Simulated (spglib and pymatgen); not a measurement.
Cr2(CN2)3: one structure

An unreduced description of a crystal follows.

```
Cr2(CN2)3
1.0
    7.11540    -6.72960    -1.56411
    7.58211   -17.28006     2.60707
   -4.69461    -2.84530     0.65633
C Cr N
6 4 12
Direct
  0.72855   0.93148   0.50928
  0.09377   0.24887   0.55711
  0.36333   0.61409   0.50928
  0.86333   0.11409   0.82667
  0.22855   0.43148   0.87450
  0.59377   0.74887   0.87450
  0.31351   0.51644   0.19189
  0.81351   0.01644   0.19189
  0.64359   0.84652   0.19189
  0.14359   0.34652   0.19189
  0.44362   0.63827   0.57720
  0.51348   0.72469   0.80658
  0.69768   0.76124   0.95423
  0.28410   0.33938   0.95423
  0.01348   0.22469   0.56892
  0.25942   0.60172   0.42955
  0.19768   0.26124   0.56892
  0.17300   0.52358   0.80658
  0.94362   0.13827   0.81486
  0.67300   0.02358   0.42955
  0.78410   0.83938   0.57720
  0.75942   0.10172   0.81486
```

Question: Reduce this cell to its standard setting and name the space group.

Answer: Trigonal, point group -3m, Pearson symbol hR22; the primitive cell holds 22 atoms. Sites, in one of the equivalent choices of origin:

Space group R-3c, hexagonal axes (No. 167); a = 5.529 Å, b = 5.529 Å, c = 28.170 Å, α = 90.00°, β = 90.00°, γ = 120.00°

```csv
atom,site,symmetry,x,y,z
Cr,12c,3.,0.0000,0.0000,0.1650
C,18e,.2,0.3174,0.3174,0.7500
N,36f,1,0.3361,0.0492,0.2071
```

Structure: Materials Project mp-1190798, relaxed with DFT. Worked out with spglib and pymatgen to 0.01 Å.
